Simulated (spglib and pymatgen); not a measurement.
Space group P6₃ (No. 173); a = 9.882 Å, b = 9.882 Å, c = 5.827 Å, α = 90.00°, β = 90.00°, γ = 120.00°

```json
[
 {"atom": "Tb", "site": "6c", "symmetry": "1", "x": "0.3721", "y": "0.1321", "z": "0.2328"},
 {"atom": "Al", "site": "2b", "symmetry": "3..", "x": "0.3333", "y": "0.6667", "z": "0.1533"},
 {"atom": "Fe", "site": "2a", "symmetry": "3..", "x": "0.0000", "y": "0.0000", "z": "0.4952"},
 {"atom": "S", "site": "2b", "symmetry": "3..", "x": "0.6667", "y": "0.3333", "z": "0.0321"},
 {"atom": "S", "site": "6c", "symmetry": "1", "x": "0.5853", "y": "0.0970", "z": "0.4948"},
 {"atom": "S", "site": "6c", "symmetry": "1", "x": "0.1532", "y": "0.2396", "z": "0.2558"}
]
```

List all atoms of the conventional cell.

24 atoms, in fractional coordinates:

```json
[
 {"atom": "Tb", "x": "0.1321", "y": "0.7600", "z": "0.7328"},
 {"atom": "Tb", "x": "0.2400", "y": "0.3721", "z": "0.7328"},
 {"atom": "Tb", "x": "0.3721", "y": "0.1321", "z": "0.2328"},
 {"atom": "Tb", "x": "0.6279", "y": "0.8679", "z": "0.7328"},
 {"atom": "Tb", "x": "0.7600", "y": "0.6279", "z": "0.2328"},
 {"atom": "Tb", "x": "0.8679", "y": "0.2400", "z": "0.2328"},
 {"atom": "Al", "x": "0.3333", "y": "0.6667", "z": "0.1533"},
 {"atom": "Al", "x": "0.6667", "y": "0.3333", "z": "0.6533"},
 {"atom": "Fe", "x": "0.0000", "y": "0.0000", "z": "0.4952"},
 {"atom": "Fe", "x": "0.0000", "y": "0.0000", "z": "0.9952"},
 {"atom": "S", "x": "0.3333", "y": "0.6667", "z": "0.5321"},
 {"atom": "S", "x": "0.6667", "y": "0.3333", "z": "0.0321"},
 {"atom": "S", "x": "0.0970", "y": "0.5117", "z": "0.9948"},
 {"atom": "S", "x": "0.4147", "y": "0.9030", "z": "0.9948"},
 {"atom": "S", "x": "0.4883", "y": "0.5853", "z": "0.9948"},
 {"atom": "S", "x": "0.5117", "y": "0.4147", "z": "0.4948"},
 {"atom": "S", "x": "0.5853", "y": "0.0970", "z": "0.4948"},
 {"atom": "S", "x": "0.9030", "y": "0.4883", "z": "0.4948"},
 {"atom": "S", "x": "0.0864", "y": "0.8468", "z": "0.2558"},
 {"atom": "S", "x": "0.1532", "y": "0.2396", "z": "0.2558"},
 {"atom": "S", "x": "0.2396", "y": "0.0864", "z": "0.7558"},
 {"atom": "S", "x": "0.7604", "y": "0.9136", "z": "0.2558"},
 {"atom": "S", "x": "0.8468", "y": "0.7604", "z": "0.7558"},
 {"atom": "S", "x": "0.9136", "y": "0.1532", "z": "0.7558"}
]
```

Coordinates from mp-1192254 of the Materials Project (computed, not measured). Worked out with spglib and pymatgen to 0.01 Å.
